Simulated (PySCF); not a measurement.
dichlorodifluoromethane (CCl2F2), singlet, at a GFN2-xTB geometry, with bond 1-2 at 2.0 times its length; PBE0/6-31G in PySCF.

The PySCF input:
```python
from pyscf import gto, scf, dft

mol = gto.Mole()
mol.atom = '''
    F    -0.123637   -2.029957   -2.033805
    C    -0.027726   -0.338881    0.017943
    F    -0.108659   -1.068669    1.127227
    Cl   -1.405229    0.774041   -0.063665
    Cl    1.512607    0.538375   -0.005824
'''
mol.basis = '6-31g'
mol.charge = 0
mol.spin = 0
mol.verbose = 4
mol.build()

mf = dft.RKS(mol)
mf.xc = 'pbe0'
mf.diis = False
mf.damp = 0.6
mf.diis_start_cycle = 200
mf.max_cycle = 150
mf.kernel()
```

What the program printed (banner, timings and long lists left out):

```
PySCF version 2.14.0

[INPUT] verbose = 4
[INPUT] num. atoms = 5
[INPUT] num. electrons = 58
[INPUT] charge = 0
[INPUT] spin (= nelec alpha-beta = 2S) = 0
[INPUT] symmetry False subgroup None
[INPUT] Mole.unit = angstrom
[INPUT] Symbol           X                Y                Z      unit          X                Y                Z       unit  Magmom
[...]
nuclear repulsion = 266.117469194066
number of shells = 29
number of NR pGTOs = 158
number of NR cGTOs = 53
basis = 6-31g
ecp = {}

******** <class 'pyscf.dft.rks.RKS'> ********
method = RKS
initial guess = minao
damping factor = 0.6
level_shift factor = 0
DIIS disabled
SCF conv_tol = 1e-09
SCF conv_tol_grad = None
SCF max_cycles = 150
direct_scf = True
direct_scf_tol = 1e-13
XC library pyscf.dft.libxc version 7.1.2
    S. Lehtola, C. Steigemann, M. J. T. Oliveira, and M. A. L. Marques,  SoftwareX 7, 1–5 (2018)
XC functionals = pbe0
    C. Adamo and V. Barone,  J. Chem. Phys. 110, 6158 (1999)
    M. Ernzerhof and G. E. Scuseria,  J. Chem. Phys. 110, 5029 (1999)
radial grids:
    Treutler-Ahlrichs [JCP 102, 346 (1995); DOI:10.1063/1.469408] (M4) radial grids

becke partition: Becke, JCP 88, 2547 (1988); DOI:10.1063/1.454033
pruning grids: <function nwchem_prune>
grids dens level: 3
symmetrized grids: False
atomic radii adjust function: <function treutler_atomic_radii_adjust>
small_rho_cutoff = 0
Set gradient conv threshold to 3.16228e-05
Initial guess from minao.
tot grids = 80408
init E= -1157.71764478069
[...]
cycle= 1 E= -1156.84968296394  delta_E= 0.868  |g|= 1.23  |ddm|= 2.29
[...]
cycle= 2 E= -1156.80547826877  delta_E= 0.0442  |g|= 1.29  |ddm|= 2.25
[...]
cycle= 3 E= -1156.9773048929  delta_E= -0.172  |g|= 1.13  |ddm|= 2.16
[...]
cycle= 4 E= -1156.90607436144  delta_E= 0.0712  |g|= 1.18  |ddm|= 2.06
[...]
cycle= 5 E= -1157.01102642818  delta_E= -0.105  |g|= 1.07  |ddm|= 2.01
[...]
cycle= 6 E= -1156.89306951772  delta_E= 0.118  |g|= 1.19  |ddm|= 2.02
[...]
cycle= 7 E= -1157.00997947531  delta_E= -0.117  |g|= 1.08  |ddm|= 2.02
[...]
cycle= 8 E= -1156.90489993624  delta_E= 0.105  |g|= 1.18  |ddm|=    2
[...]
cycle= 9 E= -1157.01514407811  delta_E= -0.11  |g|= 1.07  |ddm|=    2
[...]
cycle= 10 E= -1156.90672854143  delta_E= 0.108  |g|= 1.18  |ddm|= 1.99
[...]
cycle= 11 E= -1157.01645949623  delta_E= -0.11  |g|= 1.07  |ddm|= 1.99
[...]
cycle= 12 E= -1156.90841027315  delta_E= 0.108  |g|= 1.17  |ddm|= 1.99
[...]
cycle= 13 E= -1157.01733501223  delta_E= -0.109  |g|= 1.06  |ddm|= 1.99
[...]
cycle= 14 E= -1156.90904278226  delta_E= 0.108  |g|= 1.17  |ddm|= 1.99
[...]
cycle= 15 E= -1157.0176981658  delta_E= -0.109  |g|= 1.06  |ddm|= 1.99
[...]
cycle= 16 E= -1156.9093706738  delta_E= 0.108  |g|= 1.17  |ddm|= 1.99
[...]
cycle= 17 E= -1157.01787816109  delta_E= -0.109  |g|= 1.06  |ddm|= 1.99
[...]
cycle= 18 E= -1156.90951801236  delta_E= 0.108  |g|= 1.17  |ddm|= 1.99
[...]
cycle= 19 E= -1157.01796051737  delta_E= -0.108  |g|= 1.06  |ddm|= 1.99
[...]
cycle= 20 E= -1156.90958806068  delta_E= 0.108  |g|= 1.17  |ddm|= 1.98
[...]
cycle= 21 E= -1157.01799938597  delta_E= -0.108  |g|= 1.06  |ddm|= 1.98
[...]
cycle= 22 E= -1156.90962057846  delta_E= 0.108  |g|= 1.17  |ddm|= 1.98
[...]
cycle= 23 E= -1157.018017486  delta_E= -0.108  |g|= 1.06  |ddm|= 1.98
[...]
cycle= 24 E= -1156.90963583543  delta_E= 0.108  |g|= 1.17  |ddm|= 1.98
[...]
cycle= 25 E= -1157.01802596579  delta_E= -0.108  |g|= 1.06  |ddm|= 1.98
[...]
cycle= 26 E= -1156.90964297815  delta_E= 0.108  |g|= 1.17  |ddm|= 1.98
[...]
cycle= 27 E= -1157.01802993538  delta_E= -0.108  |g|= 1.06  |ddm|= 1.98
[...]
cycle= 28 E= -1156.9096463395  delta_E= 0.108  |g|= 1.17  |ddm|= 1.98
[...]
cycle= 29 E= -1157.01803180067  delta_E= -0.108  |g|= 1.06  |ddm|= 1.98
[...]
cycle= 30 E= -1156.90964793019  delta_E= 0.108  |g|= 1.17  |ddm|= 1.98
[...]
cycle= 31 E= -1157.01803268133  delta_E= -0.108  |g|= 1.06  |ddm|= 1.98
[...]
cycle= 32 E= -1156.90964869136  delta_E= 0.108  |g|= 1.17  |ddm|= 1.98
[...]
[...]
[...]
cycle= 101 E= -1157.01803354688  delta_E= -0.108  |g|= 1.06  |ddm|= 1.98
[...]
cycle= 102 E= -1156.90964953035  delta_E= 0.108  |g|= 1.17  |ddm|= 1.98
[...]
cycle= 103 E= -1157.01803354691  delta_E= -0.108  |g|= 1.06  |ddm|= 1.98
[...]
cycle= 104 E= -1156.9096495304  delta_E= 0.108  |g|= 1.17  |ddm|= 1.98
[...]
cycle= 105 E= -1157.01803354693  delta_E= -0.108  |g|= 1.06  |ddm|= 1.98
[...]
cycle= 106 E= -1156.90964953044  delta_E= 0.108  |g|= 1.17  |ddm|= 1.98
[...]
cycle= 107 E= -1157.01803354695  delta_E= -0.108  |g|= 1.06  |ddm|= 1.98
[...]
cycle= 108 E= -1156.90964953048  delta_E= 0.108  |g|= 1.17  |ddm|= 1.98
[...]
cycle= 109 E= -1157.01803354697  delta_E= -0.108  |g|= 1.06  |ddm|= 1.98
[...]
cycle= 110 E= -1156.9096495305  delta_E= 0.108  |g|= 1.17  |ddm|= 1.98
[...]
cycle= 111 E= -1157.01803354698  delta_E= -0.108  |g|= 1.06  |ddm|= 1.98
[...]
cycle= 112 E= -1156.90964953053  delta_E= 0.108  |g|= 1.17  |ddm|= 1.98
[...]
cycle= 113 E= -1157.01803354699  delta_E= -0.108  |g|= 1.06  |ddm|= 1.98
[...]
cycle= 114 E= -1156.90964953055  delta_E= 0.108  |g|= 1.17  |ddm|= 1.98
[...]
cycle= 115 E= -1157.018033547  delta_E= -0.108  |g|= 1.06  |ddm|= 1.98
[...]
cycle= 116 E= -1156.90964953057  delta_E= 0.108  |g|= 1.17  |ddm|= 1.98
[...]
cycle= 117 E= -1157.01803354701  delta_E= -0.108  |g|= 1.06  |ddm|= 1.98
[...]
cycle= 118 E= -1156.90964953058  delta_E= 0.108  |g|= 1.17  |ddm|= 1.98
[...]
cycle= 119 E= -1157.01803354702  delta_E= -0.108  |g|= 1.06  |ddm|= 1.98
[...]
cycle= 120 E= -1156.90964953059  delta_E= 0.108  |g|= 1.17  |ddm|= 1.98
[...]
cycle= 121 E= -1157.01803354702  delta_E= -0.108  |g|= 1.06  |ddm|= 1.98
[...]
cycle= 122 E= -1156.9096495306  delta_E= 0.108  |g|= 1.17  |ddm|= 1.98
[...]
cycle= 123 E= -1157.01803354702  delta_E= -0.108  |g|= 1.06  |ddm|= 1.98
[...]
cycle= 124 E= -1156.90964953061  delta_E= 0.108  |g|= 1.17  |ddm|= 1.98
[...]
cycle= 125 E= -1157.01803354703  delta_E= -0.108  |g|= 1.06  |ddm|= 1.98
[...]
cycle= 126 E= -1156.90964953062  delta_E= 0.108  |g|= 1.17  |ddm|= 1.98
[...]
cycle= 127 E= -1157.01803354703  delta_E= -0.108  |g|= 1.06  |ddm|= 1.98
[...]
cycle= 128 E= -1156.90964953062  delta_E= 0.108  |g|= 1.17  |ddm|= 1.98
[...]
cycle= 129 E= -1157.01803354703  delta_E= -0.108  |g|= 1.06  |ddm|= 1.98
[...]
cycle= 130 E= -1156.90964953063  delta_E= 0.108  |g|= 1.17  |ddm|= 1.98
[...]
cycle= 131 E= -1157.01803354703  delta_E= -0.108  |g|= 1.06  |ddm|= 1.98
[...]
cycle= 132 E= -1156.90964953063  delta_E= 0.108  |g|= 1.17  |ddm|= 1.98
[...]
cycle= 133 E= -1157.01803354703  delta_E= -0.108  |g|= 1.06  |ddm|= 1.98
[...]
cycle= 134 E= -1156.90964953064  delta_E= 0.108  |g|= 1.17  |ddm|= 1.98
[...]
cycle= 135 E= -1157.01803354704  delta_E= -0.108  |g|= 1.06  |ddm|= 1.98
[...]
cycle= 136 E= -1156.90964953064  delta_E= 0.108  |g|= 1.17  |ddm|= 1.98
[...]
cycle= 137 E= -1157.01803354704  delta_E= -0.108  |g|= 1.06  |ddm|= 1.98
[...]
cycle= 138 E= -1156.90964953064  delta_E= 0.108  |g|= 1.17  |ddm|= 1.98
[...]
cycle= 139 E= -1157.01803354704  delta_E= -0.108  |g|= 1.06  |ddm|= 1.98
[...]
cycle= 140 E= -1156.90964953064  delta_E= 0.108  |g|= 1.17  |ddm|= 1.98
[...]
cycle= 141 E= -1157.01803354704  delta_E= -0.108  |g|= 1.06  |ddm|= 1.98
[...]
cycle= 142 E= -1156.90964953064  delta_E= 0.108  |g|= 1.17  |ddm|= 1.98
[...]
cycle= 143 E= -1157.01803354704  delta_E= -0.108  |g|= 1.06  |ddm|= 1.98
[...]
cycle= 144 E= -1156.90964953064  delta_E= 0.108  |g|= 1.17  |ddm|= 1.98
[...]
cycle= 145 E= -1157.01803354704  delta_E= -0.108  |g|= 1.06  |ddm|= 1.98
[...]
cycle= 146 E= -1156.90964953065  delta_E= 0.108  |g|= 1.17  |ddm|= 1.98
[...]
cycle= 147 E= -1157.01803354704  delta_E= -0.108  |g|= 1.06  |ddm|= 1.98
[...]
cycle= 148 E= -1156.90964953064  delta_E= 0.108  |g|= 1.17  |ddm|= 1.98
[...]
cycle= 149 E= -1157.01803354704  delta_E= -0.108  |g|= 1.06  |ddm|= 1.98
[...]
cycle= 150 E= -1156.90964953064  delta_E= 0.108  |g|= 1.17  |ddm|= 1.98
SCF not converged.
SCF energy = -1156.90964953064
```

Convergence was not reached.
